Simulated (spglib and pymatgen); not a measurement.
# K$_{2}$CeBr$_{5}$: one structure

Space group Pnma (No. 62); a = 13.386 Å, b = 9.253 Å, c = 8.474 Å, α = β = γ = 90.00°

```json
[
 {"atom": "K", "site": "8d", "symmetry": "1", "x": "0.1724", "y": "0.0041", "z": "0.9474"},
 {"atom": "Ce", "site": "4c", "symmetry": ".m.", "x": "0.0067", "y": "0.2500", "z": "0.4208"},
 {"atom": "Br", "site": "4c", "symmetry": ".m.", "x": "0.1830", "y": "0.2500", "z": "0.6298"},
 {"atom": "Br", "site": "8d", "symmetry": "1", "x": "0.0790", "y": "0.5450", "z": "0.3317"},
 {"atom": "Br", "site": "4c", "symmetry": ".m.", "x": "0.0074", "y": "0.2500", "z": "0.0673"},
 {"atom": "Br", "site": "4c", "symmetry": ".m.", "x": "0.2920", "y": "0.2500", "z": "0.1668"}
]
```

### Question
Which lines does a powder of this crystal give with Fe Kα radiation (λ = 1.93735 Å)?

### Answer
Simulated powder pattern, Fe Kα, λ = 1.93735 Å (kinematic, ideal powder, no thermal factors, no anomalous dispersion; the 30 strongest lines at most, above 1 %, up to 2θ = 90°):

```tsv
2θ (°)	I/Imax (%)	hkl
15.55	84	(101)
16.64	52	(200)
17.83	24	(011)
24.17	31	(020)
24.49	15	(211)
32.40	55	(221)
36.27	78	(401)
36.76	40	(302)
37.13	100	(122)
37.63	24	(321)
38.34	37	(411)
39.05	35	(031)
40.01	81	(222)
41.03	33	(103)
41.86	67	(420)
42.02	16	(013)
42.72	21	(231)
45.49	60	(213)
46.55	15	(132)
49.51	54	(040)
51.37	38	(521)
54.88	26	(413)
57.64	28	(620)
58.29	28	(233)
58.78	16	(602)
62.90	18	(441)
65.46	17	(523)
66.43	17	(433)+(324)
77.46	14	(225)+(434)
79.92	13	(253)
```

Coordinates from mp-1212039 of the Materials Project (computed, not measured). Analysis: spglib and pymatgen, 0.01 Å.
